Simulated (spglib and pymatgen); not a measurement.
## ErSiNi: a form to analyse

ErSiNi: orthorhombic, a = 6.7586 Å, b = 4.1115 Å, c = 7.0864 Å, α = 90.00°, β = 90.00°, γ = 90.00°.

### Question
Compute d for (013) and (301) and their interplanar angle.

### Answer
d(013) = 2.048 Å, d(301) = 2.147 Å, angle between normals 74.8°; both lie in the zone [1 9 -3].

### Question
Give the spacings of the planes (1 -1 0) and (-1 1 3) and the angle between them.

### Answer
d(1 -1 0) = 3.513 Å, d(-1 1 3) = 1.960 Å, angle between normals 123.9°; both lie in the zone [-1 -1 0].

### Question
Compute d for (110) and (3 0 -2) and their interplanar angle.

### Answer
d(110) = 3.513 Å, d(3 0 -2) = 1.901 Å, angle between normals 64.0°; both lie in the zone [-2 2 -3].

The structure is the DFT-relaxed one (GGA, GGA+U or r2SCAN) of Materials Project entry mp-1213005. Worked out with spglib and pymatgen to 0.01 Å.
